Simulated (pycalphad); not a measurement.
An equivalent pycalphad script:

```python
from pycalphad import Database, equilibrium, calculate, variables as v
import numpy as np
db = Database('COST507.tdb')
comps = ['TA', 'TI', 'VA']
phases = ['BCC_A2', 'HCP_A3', 'LIQUID']
eq = equilibrium(db, comps, phases, {v.X('TI'): 0.19, v.T: np.arange(3500, 499, -75), v.P: 101325, v.N: 1}, output=['HM', 'SM'])
```

Source of the numbers: pycalphad with the COST 507 light-alloy database (1999); pressure 1 atm. The data set is of 1999 and partly superseded. Phase fractions are per mole of atoms. Kinetics are ignored, which matters at the lower temperatures.

Results at three of the temperatures:

```
T = 2000.00 K, P = 101325 Pa, N = 1 mol of atoms
G = -143212 J/mol, H = 51624 J/mol, S = 97.42 J/(mol K)  (SER reference)
chemical potentials (J/mol): Ta -142603, Ti -145805
phase             fraction      x(Ta)      x(Ti)
BCC_A2              1.0000     0.8100     0.1900
```

```
T = 1250.00 K, P = 101325 Pa, N = 1 mol of atoms
G = -75176 J/mol, H = 28779 J/mol, S = 83.16 J/(mol K)  (SER reference)
chemical potentials (J/mol): Ta -75870, Ti -72218
phase             fraction      x(Ta)      x(Ti)
BCC_A2              1.0000     0.8100     0.1900
```

```
T = 725.00 K, P = 101325 Pa, N = 1 mol of atoms
G = -35196 J/mol, H = 14056 J/mol, S = 67.93 J/(mol K)  (SER reference)
chemical potentials (J/mol): Ta -36717, Ti -28709
phase             fraction      x(Ta)      x(Ti)
BCC_A2              1.0000     0.8100     0.1900
```

Changes of the phase set, refined by bisection:

| T (°C) | phases above | phases below |
|---|---|---|
| 2713.5 | LIQUID | BCC_A2 + LIQUID |
| 2491.9 | BCC_A2 + LIQUID | BCC_A2 |
| 427.5 | BCC_A2 | BCC_A2 + HCP_A3 |

BCC_A2 is bcc; HCP_A3 is hcp.
